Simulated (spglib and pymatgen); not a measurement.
An unreduced description of a crystal follows.

```xyz
8
Lattice="7.5041 -3.5895 -0.7746 -9.0540 3.9929 7.0392 5.2240 -7.7771 -3.4585" Properties=species:S:1:pos:R:3 pbc="T T T"
K      1.5303    -1.8467     2.3607
K     11.5788   -10.7100    -3.5015
Se     3.7021    -5.7182     0.5349
Se     9.2255    -7.1719    -1.8893
Se     5.9918    -6.7981     0.7653
Se    -0.3476    -4.7508     3.4152
Se     7.1363    -5.7236    -1.8837
Se    -2.8949     0.1559     3.5009
```

Task: Find the space group, the conventional cell and the occupied Wyckoff positions.

Result: Monoclinic, point group 2, Pearson symbol mS16; the primitive cell holds 8 atoms. Sites, in one of the equivalent choices of origin:

Space group C2 (No. 5); a = 11.7177 Å, b = 5.4715 Å, c = 8.3544 Å, α = γ = 90.00°, β = 111.49°

```json
[
 {"atom": "K", "site": "4c", "symmetry": "1", "x": "0.1026", "y": "0.0697", "z": "0.7521"},
 {"atom": "Se", "site": "4c", "symmetry": "1", "x": "0.3638", "y": "0.0655", "z": "0.4786"},
 {"atom": "Se", "site": "4c", "symmetry": "1", "x": "0.1619", "y": "0.0244", "z": "0.1912"},
 {"atom": "Se", "site": "4c", "symmetry": "1", "x": "0.0998", "y": "0.6095", "z": "0.2035"}
]
```

The structure is the DFT-relaxed one (GGA, GGA+U or r2SCAN) of Materials Project entry mp-1080121. By spglib and pymatgen, symprec 0.01 Å.
